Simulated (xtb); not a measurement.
xtb input (GFN2-xTB):

```bash
xtb mol.xyz --gfn 2 --sp --chrg -1 --uhf 0
```
mol.xyz:
```
3

Bi    -0.25936826    -0.14047736     0.35475257
Cl    -0.27877501     1.98066989    -0.88423080
Cl     1.54510241    -1.29480986    -0.84779644
```

End of the output:

```
         :::::::::::::::::::::::::::::::::::::::::::::::::::::
         ::                     SUMMARY                     ::
         :::::::::::::::::::::::::::::::::::::::::::::::::::::
         :: total energy             -11.693306798163 Eh    ::
         :: gradient norm              0.056183747015 Eh/a0 ::
         :: HOMO-LUMO gap              0.666998179574 eV    ::
         ::.................................................::
         :: SCC energy               -11.694877248183 Eh    ::
         :: -> isotropic ES            0.121762727618 Eh    ::
         :: -> anisotropic ES         -0.012726818971 Eh    ::
         :: -> anisotropic XC          0.050877641221 Eh    ::
         :: -> dispersion             -0.002722701367 Eh    ::
         :: repulsion energy           0.001570450019 Eh    ::
         :: add. restraining           0.000000000000 Eh    ::
         :: total charge              -1.000000000000 e     ::
         :::::::::::::::::::::::::::::::::::::::::::::::::::::

           -------------------------------------------------
          |                Property Printout                |
           -------------------------------------------------

    * Orbital Energies and Occupations

         #    Occupation            Energy/Eh            Energy/eV
      -------------------------------------------------------------
         1        2.0000           -0.8730094             -23.7558
         2        2.0000           -0.8725838             -23.7442
         3        2.0000           -0.5567389             -15.1496
         4        2.0000           -0.2816309              -7.6636
         5        2.0000           -0.2635008              -7.1702
         6        2.0000           -0.2495331              -6.7901
         7        2.0000           -0.2448730              -6.6633
         8        2.0000           -0.2423483              -6.5946
         9        2.0000           -0.2402264              -6.5369
        10        2.0000           -0.0202821              -0.5519 (HOMO)
        11        0.0000            0.0042297               0.1151 (LUMO)
Note: The following floating-point exceptions are signalling: IEEE_UNDERFLOW_FLAG IEEE_DENORMAL
normal termination of xtb
        12                          0.0220079               0.5989
        13                          0.2247233               6.1150
        14                          0.2254128               6.1338
        15                          0.2254605               6.1351
        16                          0.2258078               6.1445
        17                          0.2264572               6.1622
        18                          0.2266674               6.1679
        19                          0.2277047               6.1962
        20                          0.2312565               6.2928
        21                          0.2452934               6.6748
        22                          0.2631725               7.1613
      -------------------------------------------------------------
                  HL-Gap            0.0245117 Eh            0.6670 eV
             Fermi-level           -0.0080262 Eh           -0.2184 eV

     #   Z          covCN         q      C6AA      α(0)
     1  83 Bi       1.627     0.028   502.259    44.176
     2  17 Cl       0.813    -0.514   116.154    16.487
     3  17 Cl       0.813    -0.514   116.154    16.487

 Mol. C6AA /au·bohr⁶  :       1911.565871
 Mol. C8AA /au·bohr⁸  :     160355.679919
 Mol. α(0) /au        :         77.149850

Wiberg/Mayer (AO) data.
largest (>0.10) Wiberg bond orders for each atom

 ---------------------------------------------------------------------------
     #   Z sym  total        # sym  WBO       # sym  WBO       # sym  WBO
 ---------------------------------------------------------------------------
     1  83 Bi   1.532 --     3 Cl   0.766     2 Cl   0.766
     2  17 Cl   0.796 --     1 Bi   0.766
     3  17 Cl   0.796 --     1 Bi   0.766
 ---------------------------------------------------------------------------

Topologies differ in total number of bonds
Writing topology from bond orders to xtbtopo.mol

molecular dipole:
                 x           y           z       tot (Debye)
 q only:       -1.244      -0.674       1.701
   full:       -1.193      -0.646       1.631       5.393
molecular quadrupole (traceless):
                xx          xy          yy          xz          yz          zz
 q only:        1.991       7.034      -6.646       2.914       1.792       4.655
  q+dip:        2.615       9.219      -8.705       3.859       2.371       6.090
   full:        1.716       7.114      -7.080       0.665       0.553       5.365

           -------------------------------------------------
          | TOTAL ENERGY              -11.693306798163 Eh   |
          | GRADIENT NORM               0.056183747015 Eh/α |
          | HOMO-LUMO GAP               0.666998179574 eV   |
           -------------------------------------------------

------------------------------------------------------------------------
------------------------------------------------------------------------
 total:
 SCF:
```

This state (charge -1, singlet) is run at the relaxed geometry of the species with charge 0 and multiplicity 2.
